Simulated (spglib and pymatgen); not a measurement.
Space group Cm (No. 8); a = 5.4963 Å, b = 25.0372 Å, c = 5.5505 Å, α = γ = 90.00°, β = 90.64°

```json
[
 {"atom": "Na", "site": "2a", "symmetry": "m", "x": "0.2354", "y": "0.5000", "z": "0.4874"},
 {"atom": "Nb", "site": "4b", "symmetry": "1", "x": "0.2442", "y": "0.4168", "z": "0.9572"},
 {"atom": "Nb", "site": "4b", "symmetry": "1", "x": "0.2396", "y": "0.0843", "z": "0.4610"},
 {"atom": "Bi", "site": "4b", "symmetry": "1", "x": "0.2808", "y": "0.1994", "z": "0.0265"},
 {"atom": "Bi", "site": "4b", "symmetry": "1", "x": "0.2250", "y": "0.2999", "z": "0.5254"},
 {"atom": "Bi", "site": "2a", "symmetry": "m", "x": "0.2330", "y": "0.0000", "z": "0.0058"},
 {"atom": "O", "site": "4b", "symmetry": "1", "x": "0.0409", "y": "0.4368", "z": "0.2168"},
 {"atom": "O", "site": "4b", "symmetry": "1", "x": "0.4610", "y": "0.0651", "z": "0.7203"},
 {"atom": "O", "site": "4b", "symmetry": "1", "x": "0.1777", "y": "0.3428", "z": "0.9421"},
 {"atom": "O", "site": "4b", "symmetry": "1", "x": "0.3269", "y": "0.1569", "z": "0.4236"},
 {"atom": "O", "site": "4b", "symmetry": "1", "x": "0.0627", "y": "0.0855", "z": "0.1245"},
 {"atom": "O", "site": "4b", "symmetry": "1", "x": "0.4505", "y": "0.4087", "z": "0.6351"},
 {"atom": "O", "site": "2a", "symmetry": "m", "x": "0.3344", "y": "0.5000", "z": "0.9088"},
 {"atom": "O", "site": "2a", "symmetry": "m", "x": "0.1731", "y": "0.0000", "z": "0.4033"},
 {"atom": "O", "site": "4b", "symmetry": "1", "x": "0.0146", "y": "0.2488", "z": "0.2483"},
 {"atom": "O", "site": "4b", "symmetry": "1", "x": "0.4883", "y": "0.2501", "z": "0.7468"}
]
```

Problem. List the spots of the zero-order Laue zone for the beam along [101].

Solution. one of each Friedel pair, out to 0.48 1/Å (kinematic intensities, thin crystal, no double diffraction; above 0.5 % of the strongest):

| hkl | g (1/Å) | d (Å) | I (%) |
|---|---|---|---|
| 040 | 0.160 | 6.259 | 4.0 |
| 060 | 0.240 | 4.173 | 4.4 |
| 1 1 -1 | 0.258 | 3.880 | 3.9 |
| 1 -1 -1 | 0.258 | 3.880 | 3.9 |
| 1 3 -1 | 0.281 | 3.553 | 7.2 |
| 1 -3 -1 | 0.281 | 3.553 | 7.2 |
| 080 | 0.320 | 3.130 | 22 |
| 1 5 -1 | 0.324 | 3.090 | 100 |
| 1 -5 -1 | 0.324 | 3.090 | 100 |
| 1 7 -1 | 0.378 | 2.644 | 0.6 |
| 1 -7 -1 | 0.378 | 2.644 | 0.6 |
| 0 10 0 | 0.399 | 2.504 | 51 |
| 1 9 -1 | 0.441 | 2.270 | 9.8 |
| 1 -9 -1 | 0.441 | 2.270 | 9.8 |
| 0 12 0 | 0.479 | 2.086 | 12 |

Coordinates from mp-1221019 of the Materials Project (computed, not measured). Worked out with spglib and pymatgen to 0.01 Å.
